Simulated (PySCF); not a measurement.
Gas-phase reaction: GeF2 + 2 Cl = GeCl2 + F2

Computed with PySCF and rigid-rotor harmonic-oscillator thermochemistry at 1 bar. † marks an energy on the PBE0/def2-TZVP geometry and frequencies; other levels use their own. CCSD(T) freezes the core. 6-31G* has spherical d functions here. Open shells (unrestricted): Cl (multiplicity 2, electronic degeneracy 6); the rest are closed-shell singlets. Spin-orbit splitting is ignored; it lowers the true energy and changes the entropy of Cl. B3LYP is the form with VWN-RPA correlation. Ge: all electrons, no relativistic terms. CCSD(T) isn't extrapolated to the basis-set limit; its ΔH°(298 K) is 155.3 kJ in def2-SVP and 132.9 kJ in def2-TZVPP. The harmonic model lacks anharmonicity and excited electronic states, which grow with temperature; levels with a mode under 35 cm⁻¹ are left out.

ΔH° and ΔS° at 298 K: B3LYP/6-31G* 113 kJ, -109 J/K; BLYP/def2-TZVP† 106 kJ, -110 J/K; CCSD(T)/def2-SVP† 155 kJ, -110 J/K; CCSD(T)/def2-TZVPP† 133 kJ, -110 J/K.

**Question.** With the heat capacities included, give log10 K (1 bar) at 500, 1200, 1400, 1600, 1800 K from B3LYP/6-31G*, BLYP/def2-TZVP†, CCSD(T)/def2-SVP†, CCSD(T)/def2-TZVPP†.

**Answer.** 
```
T (K)  B3LYP/6-31G*  BLYP/def2-TZVP†  CCSD(T)/def2-SVP†  CCSD(T)/def2-TZVPP†
-----  ------------  ---------------  -----------------  -------------------
500           -17.6            -16.9              -22.0                -19.7
1200          -10.8            -10.6              -12.7                -11.7
1400          -10.1             -9.9              -11.8                -10.9
1600           -9.6             -9.5              -11.1                -10.3
1800           -9.2             -9.1              -10.5                 -9.9
```
